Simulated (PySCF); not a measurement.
Gas-phase reaction: 2 AlHCl₂ = AlH₂Cl + AlCl₂ + Cl

Computed with PySCF (xtb for GFN2) and rigid-rotor harmonic-oscillator thermochemistry at 1 bar. † marks an energy on the PBE0/def2-TZVP geometry and frequencies; other levels use their own. MP2 freezes the core. 6-31G* has spherical d functions here. Open shells (unrestricted): AlCl₂ (multiplicity 2), Cl (multiplicity 2, electronic degeneracy 6); the rest are closed-shell singlets. GFN2 has no spin-polarisation term. Spin-orbit splitting is ignored; it lowers the true energy and changes the entropy of Cl. B3LYP is the form with VWN-RPA correlation. AlHCl₂, AlH₂Cl: computed as isolated molecules; such fragments, hydroxides, amides, oligomers or adducts are transient or little studied in the gas. MP2 isn't extrapolated to the basis-set limit; its ΔH°(298 K) is 485.8 kJ in def2-SVP and 504.6 kJ in def2-TZVPP. The harmonic model lacks anharmonicity and excited electronic states, which grow with temperature; levels with a mode under 35 cm⁻¹ are left out.

ΔH° and ΔS° at 298 K: B3LYP/6-31G* 459 kJ, 134 J/K; BLYP/def2-TZVP† 462 kJ, 134 J/K; GFN2-xTB 522 kJ, 134 J/K; HF/def2-TZVP† 387 kJ, 134 J/K; MP2/def2-SVP† 486 kJ, 134 J/K.

Q: With the heat capacities included, give log10 K (1 bar) at 600, 1200, 1600, 1800, 2000 K from B3LYP/6-31G*, BLYP/def2-TZVP†, GFN2-xTB, HF/def2-TZVP†, MP2/def2-SVP†.

A: 
| T (K) | B3LYP/6-31G* | BLYP/def2-TZVP† | GFN2-xTB | HF/def2-TZVP† | MP2/def2-SVP† |
|---|---|---|---|---|---|
| 600 | -33.0 | -33.2 | -38.4 | -26.7 | -35.3 |
| 1200 | -13.0 | -13.1 | -15.7 | -9.9 | -14.2 |
| 1600 | -8.1 | -8.1 | -10.1 | -5.7 | -8.9 |
| 1800 | -6.4 | -6.5 | -8.2 | -4.3 | -7.2 |
| 2000 | -5.1 | -5.2 | -6.7 | -3.2 | -5.8 |
